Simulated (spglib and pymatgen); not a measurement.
Space group P6/mmm (No. 191); a = b = 4.8604 Å, c = 4.2141 Å, α = β = 90.00°, γ = 120.00°

```csv
atom,site,symmetry,x,y,z
Ba,1a,6/mmm,0.0000,0.0000,0.0000
Au,2d,-6m2,0.3333,0.6667,0.5000
```

Question: Decompose the zone-centre vibrations into irreducible representations and say which are IR or Raman active.

Answer: Point group 6/mmm, 3 atoms in the primitive cell, 9 modes. Γ = B1g + E2g + 2A2u + 2E1u. Acoustic: A2u + E1u. IR active: A2u + E1u. Raman active: E2g. Silent: B1g. (Labels as in phonopy's character tables, standard setting.)

Question: Can this crystal be polar, piezoelectric or chiral, and how many independent tensor components has it?

Answer: 
| Item | Result |
|---|---|
| Point group | 6/mmm |
| Centre of inversion | yes |
| Chiral (Sohncke) group | no |
| Spontaneous polarisation | forbidden |
| Dielectric tensor | 2 independent; non-zero ε11, ε22, ε33 |
| Piezoelectric tensor | all zero |
| Elastic tensor | 5 independent; non-zero C11, C12, C13, C22, C23, C33, C44, C55, C66 |

(Cartesian frame: a along x, b in the xy plane; Voigt indices.)

Structure: Materials Project mp-30363, relaxed with DFT. Worked out with spglib and pymatgen to 0.01 Å.
